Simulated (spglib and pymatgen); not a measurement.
Space group Fd-3m, origin choice 1 (No. 227); a = 11.436 Å, b = 11.436 Å, c = 11.436 Å, α = 90.00°, β = 90.00°, γ = 90.00°

```
atom  site  symmetry       x       y       z
----  ----  --------  ------  ------  ------
Ti     48f      2.mm  0.0000  0.0000  0.3099
Ti     16c      .-3m  0.1250  0.1250  0.1250
Ni     32e       .3m  0.3402  0.3402  0.3402
H      16d      .-3m  0.6250  0.6250  0.6250
H       8b      -43m  0.5000  0.5000  0.5000
H       8a      -43m  0.0000  0.0000  0.0000
```

Primitive lattice vectors (Å):
```
0.0000  5.7178  5.7178
5.7178  0.0000  5.7178
5.7178  5.7178  0.0000
```

Compute the reciprocal basis b1, b2, b3 (a_i·b_j = 2π δ_ij).

rows in 1/Å:
```
-0.5494   0.5494   0.5494
 0.5494  -0.5494   0.5494
 0.5494   0.5494  -0.5494
```

Zone volume 0.6635 Å⁻³.

How many irreducible k-points remain of a Γ-centred 6×6×6 mesh, with time reversal?

16 of 216.

Give a standard band path and its points in this reciprocal basis.

This is not unique; one that fits is the path of Hinuma et al. (seekpath, lattice type cF2): Γ–X, X–U, K–Γ, Γ–L, L–W, W–X.

```csv
point,k1,k2,k3
Γ,0.0000,0.0000,0.0000
X,0.5000,0.0000,0.5000
U,0.6250,0.2500,0.6250
K,0.3750,0.3750,0.7500
L,0.5000,0.5000,0.5000
W,0.5000,0.2500,0.7500
```

Coordinates from mp-644259 of the Materials Project (computed, not measured). Analysis: spglib and pymatgen, 0.01 Å.
